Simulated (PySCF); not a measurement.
Gas-phase reaction: 4 SiH₂Cl → 2 SiH₂ + SiCl₄ + SiH₄

Energies from PySCF, thermal terms from the rigid-rotor harmonic-oscillator model, ideal gas at 1 bar. † marks an energy on the PBE0/def2-TZVP geometry and frequencies; other levels use their own. MP2 and CCSD(T) freeze the core. 6-31G* has spherical d functions here. Open shells (unrestricted): SiH₂Cl (multiplicity 2); the rest are closed-shell singlets. B3LYP is the form with VWN-RPA correlation. SiH₂Cl: computed as isolated molecules; such fragments, hydroxides, amides, oligomers or adducts are transient or little studied in the gas. MP2 isn't extrapolated to the basis-set limit. CCSD(T) isn't extrapolated to the basis-set limit.

```csv
level,"ΔH°(298 K), kJ"
B3LYP/6-31G*,…
B3LYP/def2-TZVP†,-162
CCSD(T)/def2-SVP†,-210
HF/6-31G*,…
HF/def2-TZVP†,-51
M06-2X/def2-TZVP†,…
MP2/def2-TZVPP†,-184
PBE/def2-SVP,-150
PBE/def2-TZVP†,-137
PBE0/def2-TZVP,-135
r2SCAN/def2-TZVP†,…
```

Question: What belongs in the gaps?

Answer: 
- B3LYP/6-31G*, ΔH°(298 K), kJ: -160
- HF/6-31G*, ΔH°(298 K), kJ: -59
- M06-2X/def2-TZVP†, ΔH°(298 K), kJ: -169
- r2SCAN/def2-TZVP†, ΔH°(298 K), kJ: -107
